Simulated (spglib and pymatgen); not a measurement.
**EuGe$_{3}$Pt in I4mm**

Space group I4mm (No. 107); a = 4.483 Å, b = 4.483 Å, c = 10.022 Å, α = 90.00°, β = 90.00°, γ = 90.00°

```csv
atom,site,symmetry,x,y,z
Eu,2a,4mm,0.0000,0.0000,0.0015
Ge,4b,2mm.,0.0000,0.5000,0.2424
Ge,2a,4mm,0.0000,0.0000,0.5961
Pt,2a,4mm,0.0000,0.0000,0.3517
```

Q: What layers does a cut along (101) meet, and what is the surface unit cell?

A: Surface mesh 4.483 Å × 5.929 Å, angle 112.2°, area 24.61 Å². The stacking repeats (up to a lateral shift) every 4.092 Å. Layers (atoms within 0.1 Å grouped), per mesh:

```json
[
 {"layer": "1", "height (Å)": "0.00", "atoms": "Eu", "gap to next (Å)": "0.99"},
 {"layer": "2", "height (Å)": "0.99", "atoms": "Ge", "gap to next (Å)": "0.45"},
 {"layer": "3", "height (Å)": "1.43", "atoms": "Pt", "gap to next (Å)": "1.00"},
 {"layer": "4", "height (Å)": "2.43", "atoms": "Ge", "gap to next (Å)": "0.60"},
 {"layer": "5", "height (Å)": "3.03", "atoms": "Ge", "gap to next (Å)": "1.06"}
]
```

Structure: Materials Project mp-19763, relaxed with DFT. Worked out with spglib and pymatgen to 0.01 Å.
